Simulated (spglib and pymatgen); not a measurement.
```cif
data_As2Cu2Si2Zr2
_chemical_formula_sum 'Zr2 Si2 Cu2 As2'
_space_group_name_H-M_alt 'P4/nmm :1'
_space_group_IT_number 129
_space_group_name_Hall 'P 4ab 2ab -1ab'
_cell_length_a 3.67959
_cell_length_b 3.67959
_cell_length_c 9.67023
_cell_angle_alpha 90.000
_cell_angle_beta 90.000
_cell_angle_gamma 90.000
loop_
_space_group_symop_operation_xyz
  'x, y, z'
  '-y+1/2, x+1/2, z'
  '-x, -y, z'
  'y+1/2, -x+1/2, z'
  'x+1/2, -y+1/2, -z'
  '-y, -x, -z'
  '-x+1/2, y+1/2, -z'
  'y, x, -z'
  '-x+1/2, -y+1/2, -z'
  'y, -x, -z'
  'x+1/2, y+1/2, -z'
  '-y, x, -z'
  '-x, y, z'
  'y+1/2, x+1/2, z'
  'x, -y, z'
  '-y+1/2, -x+1/2, z'
loop_
_atom_site_label
_atom_site_type_symbol
_atom_site_symmetry_multiplicity
_atom_site_Wyckoff_symbol
_atom_site_fract_x
_atom_site_fract_y
_atom_site_fract_z
_atom_site_occupancy
Zr1 Zr 2 c 0.50000 0.00000 0.22213 1
Si1 Si 2 a 0.00000 0.00000 0.00000 1
Cu1 Cu 2 b 0.50000 0.50000 0.50000 1
As1 As 2 c 0.00000 0.50000 0.32132 1
```

Decompose the zone-centre vibrations into irreducible representations and say which are IR or Raman active.

Point group 4/mmm, 8 atoms in the primitive cell, 24 modes. Γ = 2A1g + 2B1g + 4Eg + 4A2u + 4Eu. Acoustic: A2u + Eu. IR active: 3A2u + 3Eu. Raman active: 2A1g + 2B1g + 4Eg. Silent: none. (Labels as in phonopy's character tables, standard setting.)

The structure is the DFT-relaxed one (GGA, GGA+U or r2SCAN) of Materials Project entry mp-9929. By spglib and pymatgen, symprec 0.01 Å.
